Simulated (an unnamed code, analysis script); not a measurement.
# Integrating the holding field of Fe2B

For Fe2B, rebuild E(M) from the holding fields alone, and find where a free run should settle.

Calculated with the unnamed code; PBE, PAW set soft_1.

The database entry behind the starting cell differs from later determinations by our own check (0.1 to 0.3 % short, probably kX units), so it need not match the best structure at ambient conditions.

### Step 1. The structure

It takes space group I4/mcm (No. 140, tetragonal). Conventional cell: a = 5.099 Å, b = 5.099 Å, c = 4.240 Å, α = 90.00°, β = 90.00°, γ = 90.00°. Fe has 4 B at 2.18 Å and 3 Fe at 2.41 to 2.43 Å nearest. Nearest to B lie 2 B at 2.12 Å and 8 Fe at 2.18 Å. Farther neighbours are not listed.

The cell of this run holds 6 atoms, 4 of them with a starting moment; values «a cell» refer to the cell of the run in question.

### Step 2. One of the runs

File input.yaml:

```yaml
crystal:
  lattice:
    - [-2.5495, 2.5495, 2.12]
    - [2.5495, -2.5495, 2.12]
    - [2.5495, 2.5495, -2.12]
  atoms:
    - { symbol: Fe, position: [0.167, 0.667, 0.834], spin: 0.2735 }
    - { symbol: Fe, position: [0.333, 0.167, 0.5], spin: 0.2735 }
    - { symbol: Fe, position: [0.833, 0.333, 0.166], spin: 0.2735 }
    - { symbol: Fe, position: [0.667, 0.833, 0.5], spin: 0.2735 }
    - { symbol: B, position: [0.75, 0.75, 0.0] }
    - { symbol: B, position: [0.25, 0.25, 0.0] }
magnetization:
  spin_polarized: true
  initial_magnetization: 1.094
  spin_locking: { lock_magnetization: hard }
kpoints:
  mp_grid: { grid: [12, 12, 12] }
hamiltonian:
  xc: pbe
  pseudopotentials: { kind: paw, paw: { folder: soft_1 } }
scf:
  occupations: { method: fermi_dirac, width: 0.05 }
  max_iter: 120
  convergence: { dr2_threshold: 1.0e-08 }
  lower_state_search: "off"
basis:
  ecutwfc: 420.0
```

Command:

```console
dft run input.yaml --threads 1 --pin off --max-ram 2560MiB --backend cpu --events-out ev --progress --plain --runs-dir out
```

Numbers of over 12 decimals in the logs are rounded to 6 here.

The log of the run:

```text
Engine: dft, aarch64-unknown-linux-gnu
Pseudopotentials: kind: paw
Pseudopotential: Fe, paw, valence charge 16, recommended cutoff 420 eV (normal), soft_1/Fe.paw
Pseudopotential: B, paw, valence charge 3, recommended cutoff 420 eV (normal), soft_1/B.paw
Functional definition: PBE
  parameter kappa = 0.804
  parameter beta = 0.066725
  exchange = pbe_x(kappa = kappa, mu = beta*pi^2/3)
[...]
E_nonlocal   = 1160.388530
  E_hartree    = 3753.471991
  E_xc         = -511.400422
  E_vxc        = -650.308745  (∫ρ·V_xc dr)
  E_paw        = -5673.901338  (= ΣΔE_a)
  E_vpaw       = -1291.423889  (= ΣTr[D̂ρ^β])
  E_aug_tail   = -0.003672  (compensation charges beyond the density's cutoff)
  E_ewald      = -9413.004252
  E_smearing   = -0.098959  (= −TS)
  E_closure    = -0.000000  (closes the sum)
  Σ components = -18234.799903   (vs F -18234.799903, Δ=0.00e0)
[key lines of the parts left out:]
SCF converged after 14 iterations
Magnetization: 1.0940 μB (35.5470 up, 34.4530 down)
Free energy (F): -18234.799903 eV
Fermi energy:    18.130778 (↑ 18.052802, ↓ 18.208753) eV
```

The job ended after 1.8 min (1 thread of Arm Neoverse N1, shared host; peak memory 0.68 GiB).

### Step 3. The table

The runs differ in the fixed total moment M alone. Energies count from a run without spin. The field is B = (E_F↑ − E_F↓)/2μB.

| M (μB a cell) | E (meV a cell) | B (T) |
| --- | --- | --- |
| 1.094 | -44.77 | -1347 |
| 2.187 | ? | -2322 |
| 3.281 | -330.62 | -2918 |
| 4.375 | -522.49 | -3042 |
| 5.468 | -706.58 | -2674 |
| 6.562 | -847.58 | -1688 |
| 7.655 | -900.91 | 185 |
| 8.749 | -800.25 | 3113 |
| 9.843 | -430.32 | 9174 |

Wanted: E at M = 2.187 μB.

### Step 4. The relation

Moving δN electrons from the down to the up channel costs (E_F↑ − E_F↓) δN and raises M by 2 μB δN, so dE/dM = (E_F↑ − E_F↓)/2μB = B, and one tesla is 0.05788 meV per μB. Between neighbours the trapezoid rule gives ΔE ≈ ½ (B₁ + B₂) ΔM × 0.05788:

| from M | to M | ΔE by the rule (meV) | ΔE of the runs (meV) |
| --- | --- | --- | --- |
| 1.094 | 2.187 | -116.05 | ? |
| 2.187 | 3.281 | -165.90 | ? |
| 3.281 | 4.375 | -188.72 | -191.88 |
| 4.375 | 5.468 | -180.84 | -184.09 |
| 5.468 | 6.562 | -138.11 | -141.00 |
| 6.562 | 7.655 | -47.53 | -53.33 |
| 7.655 | 8.749 | 104.43 | 100.66 |
| 8.749 | 9.843 | 389.03 | 369.92 |

So E(2.187) ≈ -44.77 + ½ × (-1347 + -2322) × 1.093 × 0.05788 = -160.8 meV.

### Step 5. Where the field vanishes

B changes sign from negative to positive between 6.562 and 7.655 μB, a minimum of E. Linear interpolation puts B = 0 at M = 6.562 + 1688 × 1.093 / 1872 = 7.55 μB.

### Step 6. Summary of results

```
predicted energy                           : -161 meV
computed energy                            : -163 meV
moment at B = 0, by hand and by a free run : 7.55 and 7.57 μB
```

**Reading.** The rule predicts -160.8 meV, and the run gave -162.7 meV; the trapezoid rule takes B as linear between the points. A free run settled at 7.57 μB, against 7.55 μB by hand. Only parallel starts were used; spin–orbit coupling and spin fluctuations are left out. Energies are free energies at a smearing of 0.05 eV, and with partly filled levels differences shift, at times strongly, as the smearing goes to zero. In doubt: the program's search for lower states was switched off, so a lower magnetic state than those reached may exist.

[Logs and program files are shortened in this print: banners, set-up blocks, solver, clock and traceback lines can be left out without a mark of their own.]

[Logs are printed without paths, hosts, clocks, repeated set-up lines and the standing remarks that a program may print on its own settings, such as how far it seeks lower states.]

[Hosts, paths, dates, database ids (printed as entryN), source tags and the programs' standing remarks are cut or masked in the printed files.]
